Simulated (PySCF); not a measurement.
C4H6ClF, SMILES C([C@@H](F)C)(=C)Cl.

The structure is a stationary point at ωB97X-D3(BJ)/def2-SVP. The structure was generated by enumeration; whether it is a known compound was not checked. One conformer was computed; it need not be the lowest.

Computed with TDDFT-PBE/def2-SVPD run with PySCF.

Vertical excitations. The molecule is in vacuum.

Task: List the lowest excited states. (Estimate from the structure and the level; the computed values follow.)

Result: 
```tsv
state	energy (eV)	λ (nm)	f	main pairs
S1	6.11	203	0.000	HOMO→LUMO+1 99 %
S2	6.29	197	0.163	HOMO→LUMO 72 %, HOMO→LUMO+2 11 %
S3	6.34	195	0.009	HOMO−1→LUMO 94 %
S4	6.60	188	0.026	HOMO→LUMO+2 87 %
S5	6.97	178	0.049	HOMO−2→LUMO 95 %
S6	7.28	170	0.007	HOMO→LUMO+3 98 %
S7	7.40	168	0.004	HOMO−1→LUMO+1 54 %, HOMO−3→LUMO 33 %, HOMO→LUMO+4 11 %
S8	7.41	167	0.008	HOMO−3→LUMO 47 %, HOMO−1→LUMO+1 43 %
S9	7.45	166	0.018	HOMO→LUMO+4 79 %, HOMO−3→LUMO 15 %
S10	7.64	162	0.015	HOMO→LUMO+5 97 %
T1	4.23	293	0	HOMO→LUMO 97 %
T2	5.71	217	0	HOMO→LUMO+1 99 %
T3	6.19	200	0	HOMO−1→LUMO 99 %
T4	6.46	192	0	HOMO→LUMO+2 99 %
```
Triplets are in the Tamm–Dancoff approximation, which puts them higher than full response would, so one can lie above its singlet here.
